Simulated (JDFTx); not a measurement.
CaPb(100) slab cut from bulk CaPb (space group P4/mmm, indices of the conventional cell, lattice of the Materials Project entry mp-20034, not re-optimised): 3 atoms in 3 planes, a 1x1 cell of 16.50 Å² (|a| = 3.567, |b| = 4.628 Å), 3.6 Å between the outermost planes, Pb outermost, slab composition CaPb2, cell height 19.6 Å, 6×6×1 k mesh, Fermi smearing 0.01 Ha, no spin polarisation. Whether this polymorph is the ambient one wasn't checked.

All numbers are PBE, GBRV ultrasoft potentials, plane waves to 20/100 Ha results from JDFTx (a modified build), not measurements. Vacuum. The outer atoms relax from bulk positions, keeping the cell's symmetry; the lattice is not PBE's own optimum in this code, and that strain can shift the moves by a few hundredths of an ångström. Input:

```
lattice \
  6.7399727851 0.0000000000 0.0000000000 \
  0.0000000000 8.7447265390 0.0000000000 \
  0.0000000000 0.0000000000 37.0386320427
coords-type Lattice
ion Ca 0.0000000000 0.0000000000 0.0000000000 0
ion Pb 0.5000000000 0.5000000000 -0.0909857140 1
ion Pb 0.5000000000 0.5000000000 0.0909857140 1
ion-species pseudo/ca_pbe_v1.upf
ion-species pseudo/pb_pbe_v1.upf
elec-cutoff 20 100
elec-ex-corr gga-PBE
coulomb-interaction Slab 001
coulomb-truncation-embed 0 0 0
kpoint-folding 6 6 1
elec-smearing Fermi 0.01
lcao-params 10
elec-n-bands 28
electronic-scf nIterations 100 energyDiffThreshold 1e-07
ionic-minimize nIterations 10 energyDiffThreshold 1e-5 knormThreshold 4e-4
dump-name vac.$VAR
dump End State Ecomponents EigStats BandEigs Forces ElecDensity IonicPositions Fillings Kpoints Dtot
```

How far do the free atoms of the upper face move along the normal, and how much energy is released?

Pb (atom 3) -0.07 Å (positive: outward). The free energy falls by 0.020 eV per cell, 10 mJ/m².
